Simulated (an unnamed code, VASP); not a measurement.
# AlSe: VASP beside the unnamed code

Aim: how closely do two programs agree when they are given the same cell, functional and k mesh? Of the first pair: The structure shown is the start of the unnamed-code relaxation below; VASP solves that cell, so the two are compared at the walk's first step.

Main program and level: unnamed code; plane waves, with VASP 6.6.1 beside it; RPBE.

## Step 1: Set-up

The cell holds 4 atoms: 2 Se and 2 Al. Cell: a = 6.457 Å, b = 3.728 Å, c = 33.316 Å, α = 90.0°, β = 90.0°, γ = 30.0°. Vacuum lies along c. The height across the vacuum is the one that the program set for its solve, not the one typed.

As a file:

```cif
data_structure
_symmetry_space_group_name_H-M 'P 1'
_symmetry_Int_Tables_number 1
_cell_length_a 6.4572
_cell_length_b 3.7281
_cell_length_c 33.3159
_cell_angle_alpha 90.000
_cell_angle_beta 90.000
_cell_angle_gamma 30.000
_cell_volume 401.01
loop_
_atom_site_label
_atom_site_type_symbol
_atom_site_fract_x
_atom_site_fract_y
_atom_site_fract_z
_atom_site_occupancy
Se1 Se 0.00000 0.00000 0.24039 1
Se2 Se 0.00000 0.00000 0.38321 1
Al3 Al 0.66667 0.00000 0.27705 1
Al4 Al 0.66667 0.00000 0.34655 1
```

## Step 2: unnamed code: relaxation, RPBE

The unnamed code runs on its default PAW (the set named soft_2) files.

The two programs are compared at the cell with which this relaxation starts, whose forces are those of its first step.

Contents of input.yaml:

```yaml
crystal:
  lattice:
    - [6.45722998, 0.0, 0.0]
    - [3.22861499, 1.86404174, 0.0]
    - [0.0, 0.0, 20.7757]
  atoms:
    - { symbol: Se, position: [0.0, 0.0, 0.38549268] }
    - { symbol: Se, position: [0.0, 0.0, 0.61450732] }
    - { symbol: Al, position: [0.66666667, 0.0, 0.44427311] }
    - { symbol: Al, position: [0.66666667, 0.0, 0.55572689] }
  periodic: [true, true, false]
kpoints:
  mp_grid: { grid: [12, 12, 1] }
scf:
  occupations: { method: fermi_dirac, width: 0.05 }
hamiltonian:
  xc: rpbe
output:
  forces: true
  stress: true
relax:
  f_tol: 0.02
  max_steps: 50
  cell: {}
```

Run with:

```
dft run input.yaml --threads 1 --pin off --max-ram 4096MiB --backend cpu --events-out ev --progress --plain --runs-dir out
```

Numbers of over 12 decimals in the logs are rounded to 6 here.

The log of the run:

```text
Warning: crystal.periodic: the lattice vector that does not repeat stood 0.000° off the slab's normal, 20.776 Å along it as the deck builds it. The run solves the slab on a vector along the normal, 33.316 Å long, with every atom where it was (on the deck's vector they left 16.02 Å outside them, and the widest stretch free of ions among them is 2.32 Å). A fractional position that the run reports is one of the run's ce [...]
[...]
iter 1 solved again at ethr=5.87e-7 eV; its pass at ethr=3.10e-3 eV (dr2=2.23e-4 eV) is discarded
SCF iter   1: F=—  HF=-12034.120654 eV  |F-HF|=—  |Δ(HF+E_count)|=         —  Δρ=1.86e-4  dr2=2.19e-4  ethr=5.87e-7  ⟨swp⟩=3.6  Hψ=3215  notcnv=0
preconditioner: auto → Resta (q_TF=auto, 1.828 Å⁻¹)  ε∞=1.8  [insulator: Δε(μ)=2.055 eV  Ē_g=8.780 eV  σ=0.050 eV  W_gap=1.00  n_scr=18 (ndim 8)  ℏωp=7.7 eV  f_vac=0.736  D(μ)=0.00/eV (n_scr^D=0)  ε∞_Penn≈1.8  vacuum switching on, ρ_ref=5.6e-3 e/Å³]
SCF iter   2: F=—  HF=-12034.120614 eV  |F-HF|=—  |Δ(HF+E_count)|=   4.00e-5  Δρ=1.07e-4  dr2=6.08e-5  ethr=5.77e-7  ⟨swp⟩=2.0  Hψ=466  notcnv=0
SCF iter   3: F=—  HF=-12034.120627 eV  |F-HF|=—  |Δ(HF+E_count)|=   1.31e-5  Δρ=3.82e-5  dr2=2.97e-5  ethr=1.60e-7  ⟨swp⟩=2.9  Hψ=649  notcnv=0
SCF iter   4: F=—  HF=-12034.120622 eV  |F-HF|=—  |Δ(HF+E_count)|=   5.11e-6  Δρ=1.41e-5  dr2=1.24e-6  ethr=7.81e-8  ⟨swp⟩=2.7  Hψ=600  notcnv=0
SCF iter   5: F=-12034.120622 eV  HF=-12034.120622 eV  |F-HF|=3.55e-8  |Δ(HF+E_count)|=   3.31e-7  Δρ=2.97e-6  dr2=9.06e-8  ethr=1.05e-9  ⟨swp⟩=6.5  Hψ=1882  notcnv=0
SCF 4 converged in 5 iterations: F = -12034.120622 eV  dr2 = 9.06e-8
relax step   4: F+E_penalty+E_count = -12034.12062212 eV  Δ(F+E_penalty+E_count) = -2.826e-3 eV  max|allowed force component| = 4.821e-2 eV/Å  Δτ_max = 0.0103 Å  P = -0.119 N/m  Ω = 420.656 Å³  energy of the carried Pulay correction = -6.376e-4 eV  fix = [c, alpha, beta]  reactions: c -0.000 N/m  (5 SCF iters, dr2 threshold 4.00e-7 eV, accepted)
[...]
relax step   5: F+E_penalty+E_count = -12034.12081302 eV  Δ(F+E_penalty+E_count) = -1.909e-4 eV  max|allowed force component| = 2.892e-3 eV/Å  Δτ_max = 0.0028 Å  P = -0.056 N/m  Ω = 420.301 Å³  energy of the carried Pulay correction = -6.263e-4 eV  fix = [c, alpha, beta]  reactions: c -0.000 N/m  (4 SCF iters, dr2 threshold 1.45e-7 eV, accepted)
[...]
relax step   6: F+E_penalty+E_count = -12034.12085430 eV  Δ(F+E_penalty+E_count) = -4.129e-5 eV  max|allowed force component| = 1.367e-3 eV/Å  Δτ_max = 0.0011 Å  P = -0.011 N/m  Ω = 419.868 Å³  energy of the carried Pulay correction = -6.126e-4 eV  fix = [c, alpha, beta]  reactions: c -0.000 N/m  (5 SCF iters, dr2 threshold 3.59e-9 eV, accepted)
[...]
relax step   7: F+E_penalty+E_count = -12034.12162970 eV  Δ(F+E_penalty+E_count) = -7.754e-4 eV  max|allowed force component| = 1.283e-3 eV/Å  Δτ_max = 0.0000 Å  P = -0.001 N/m  Ω = 419.868 Å³  fix = [c, alpha, beta]  reactions: c -0.000 N/m  stress off target by 9.74e-4 N/m on what of the cell is left free  SCF on the basis re-selected at this cell (its energy is not comparable with the rows above)  (8 SCF iters)
basis re-selected at this cell: Δ(F+E_penalty+E_count) = -7.754e-4 eV, ΔP = +0.010 N/m vs the last step (what re-selecting the basis moved, of the pressure what is left beyond the Pulay correction that the steps carried, after the strain that the cell walked since its last selection, with what the two solves' SCF thresholds leave and, on support functions, any second-order correction that the steps lacked; it is no measure of the basis error at this ecutwfc). The dense FFT grid was sized anew with the basis: this SCF ran on 45×27×225 points, the steps before it on 45×25×225, so part of this shift can come from that change (see relax.cell in the input reference). [rest of the remark cut]
SCF converged after 8 iterations
Free energy (F): -12034.121630 eV
Harris-Foulkes:  -12034.121630 eV  (|F-HF|=5.64e-10)
Internal energy: -12034.121630 eV  (E = F + TS)
E sigma→0 (E₀):  -12034.121630 eV
Fermi energy:    -4.680389 eV
--- Per-component energies (eV) ---
  E_band       = -1238.881396
  E_kinetic    = 279.893750
  E_local      = -64103.003576  (includes V_loc(G=0)·N_el)
  E_nonlocal   = -1175.299623
  E_hartree    = 31787.800832
  E_xc         = -287.196735
  E_vxc        = -251.986306  (∫ρ·V_xc dr)
  E_paw        = -4773.182589  (= ΣΔE_a)
  E_vpaw       = 435.913991  (= ΣTr[D̂ρ^β])
  E_aug_tail   = -0.001189  (compensation charges beyond the density's cutoff)
  E_ewald      = 26237.451221
  E_core_change = -0.583721  (= ΣΔE_core)
  E_smearing   = -0.000000  (= −TS)
  E_closure    = 0.000000  (closes the sum)
  Σ components = -12034.121630   (vs F -12034.121630, Δ=0.00e0)
--- Forces (eV/Å), atoms counted from 1 ---
  atom   1  Se     0.00000000     0.00000000    -0.00022135
  atom   2  Se     0.00000000     0.00000000     0.00022135
  atom   3  Al    -0.00000000     0.00000000     0.00128307
  atom   4  Al    -0.00000000     0.00000000    -0.00128307
  max |Σ_I F_I| component: 6.94e-18 eV/Å
--- 2D stress c σ (N/m, compression-positive) ---
       -0.000974       0.000000      -0.000000
        0.000000      -0.000974      -0.000000
       -0.000000      -0.000000      -0.000000
  P = ½ c Tr σ = -0.0010 N/m
--- Relaxed structure (6 steps of the walk, 6 accepted, 1 SCFs on fresh bases) ---
  F+E_penalty+E_count = -12034.12162970 eV   max|allowed force component| = 1.283e-3 eV/Å   (the final SCF, on the basis selected at the relaxed cell)
  cell:  # Å, volume = 419.8684 Å³
    - [6.607334, -3.164613618232649e-16, 0]
    - [3.303667, 1.907373, 0]
    - [0, 0, 33.315879]
  atoms:
    - { symbol: Se, position: [-3.676408774573265e-17, 0, 0.237843] }
    - { symbol: Se, position: [-3.725078070047456e-17, 0, 0.385754] }
    - { symbol: Al, position: [0.666667, 0, 0.272744] }
    - { symbol: Al, position: [0.666667, 0, 0.350854] }
```

Elapsed: 82 s, on 1 thread of Arm Neoverse V2, shared host.

Reading the cycles: dr2 is the Hartree energy of the density residual (eV), the measure of convergence; HF is the Harris–Foulkes estimate of the energy, which meets the free energy F at convergence.

## Step 3: VASP: single point, RPBE, start cell, pair 1

The same cell, functional, mesh and smearing now go to VASP, with its own data sets.

Lines of VASP's logs that name or quote its potential files are left out.

Contents of INCAR:

```
SYSTEM = AlSe
PREC = Accurate
ENCUT = 400
EDIFF = 1E-06
NELM = 120
ISMEAR = -1
SIGMA = 0.05
LREAL = .FALSE.
ALGO = Normal
GGA = RP
NBANDS = 15
LORBIT = 11
LWAVE = .FALSE.
LCHARG = .FALSE.
ISIF = 2
LDIPOL = .TRUE.
IDIPOL = 3
DIPOL = 0.5 0.5 0.312
LVHAR = .TRUE.
LASPH = .TRUE.
GGA_COMPAT = .FALSE.
EFERMI = MIDGAP
NELMDL = -8
```

Contents of POSCAR:

```
AlSe
1.0
    6.4572300000      0.0000000000      0.0000000000
    3.2286150000      1.8640420000      0.0000000000
    0.0000000000      0.0000000000     33.3158790000
Se Al
2 2
Direct
    0.0000000000      0.0000000000      0.2403922766
    0.0000000000      0.0000000000      0.3832052578
    0.6666666667      0.0000000000      0.2770476204
    0.6666666667      0.0000000000      0.3465499139
```

Contents of KPOINTS:

```
Automatic mesh
0
Gamma
12 12 1
0 0 0
```

Potentials, in the order of the species: Se and Al (PBE family, release 64).

Run with:

```
mpirun -np 1 vasp_std
```

The log of the run:

```text
[banner, memory and clock lines left out]
running    1 mpi-ranks, on    1 nodes
 distrk:  each k-point on    1 cores,    1 groups
 distr:  one band on    1 cores,    1 groups

 POSCAR found type information on POSCAR SeAl
 POSCAR found :  2 types and       4 ions
|                                                                             |
|               ----> ADVICE to this user running VASP <----                  |
|                                                                             |
|     You enforced a specific xc type in the INCAR file but a different       |
|     [... a line on the potential file left out ...]
|     I HOPE YOU KNOW WHAT YOU ARE DOING!                                     |
|                                                                             |

 LDA part: xc-table for (Slater+PW92), standard interpolation
 POSCAR, INCAR and KPOINTS ok, starting setup
 FFT: planning ... GRIDC
 FFT: planning ... GRID_SOFT
 FFT: planning ... GRID
 WAVECAR not read
 entering main loop
       N       E                     dE             d eps       ncg     rms          rms(c)
DAV:   1     0.112129398754E+03    0.11213E+03   -0.44831E+03   570   0.648E+02
DAV:   2    -0.161089278303E+01   -0.11374E+03   -0.10677E+03   918   0.130E+02
DAV:   3    -0.158521161624E+02   -0.14241E+02   -0.14095E+02   710   0.560E+01
DAV:   4    -0.162835862920E+02   -0.43147E+00   -0.43046E+00   795   0.122E+01
DAV:   5    -0.162932509476E+02   -0.96647E-02   -0.96637E-02   806   0.180E+00
DAV:   6    -0.162935932504E+02   -0.34230E-03   -0.34230E-03   910   0.323E-01
DAV:   7    -0.162936029989E+02   -0.97485E-05   -0.97484E-05   860   0.450E-02
DAV:   8    -0.162936030669E+02   -0.68024E-07   -0.68024E-07   711   0.515E-03    0.598E+00
DAV:   9    -0.160973078973E+02    0.19630E+00   -0.24562E-01   787   0.233E+00    0.366E+00
DAV:  10    -0.160397986948E+02    0.57509E-01   -0.30540E-01   794   0.278E+00    0.488E-01
DAV:  11    -0.160379569581E+02    0.18417E-02   -0.17491E-02   787   0.766E-01    0.226E-01
DAV:  12    -0.160366708498E+02    0.12861E-02   -0.14555E-03   808   0.227E-01    0.899E-02
DAV:  13    -0.160357753406E+02    0.89551E-03   -0.47234E-04   773   0.116E-01    0.445E-02
DAV:  14    -0.160351601487E+02    0.61519E-03   -0.49745E-04   801   0.110E-01    0.297E-02
DAV:  15    -0.160351564175E+02    0.37312E-05   -0.87052E-05   668   0.486E-02    0.154E-02
DAV:  16    -0.160353959243E+02   -0.23951E-03   -0.10580E-04   668   0.393E-02    0.104E-02
DAV:  17    -0.160354827614E+02   -0.86837E-04   -0.15218E-05   752   0.153E-02    0.799E-03
DAV:  18    -0.160355619693E+02   -0.79208E-04   -0.39092E-06   759   0.814E-03    0.124E-03
DAV:  19    -0.160356070101E+02   -0.45041E-04   -0.10398E-06   661   0.367E-03    0.654E-04
DAV:  20    -0.160356223025E+02   -0.15292E-04   -0.43283E-07   572   0.217E-03    0.676E-04
DAV:  21    -0.160356299623E+02   -0.76598E-05   -0.27361E-07   572   0.171E-03    0.295E-04
DAV:  22    -0.160356307460E+02   -0.78376E-06   -0.24417E-08   607   0.651E-04
   1 F= -.16035631E+02 E0= -.16035631E+02  d E =-.119603E-08
```

(Continued in part 2 of 2.)

[Lines on the potential files, build, host, timing and source positions are cut from VASP's logs without a mark.]

[Logs are printed without paths, hosts, clocks, repeated set-up lines and the standing remarks that a program may print on its own settings, such as how far it seeks lower states.]

[Hosts, paths, dates, database ids (printed as entryN), source tags and the programs' standing remarks are cut or masked in the printed files.]

[VASP runs that did not converge can be left out without a line of their own.]
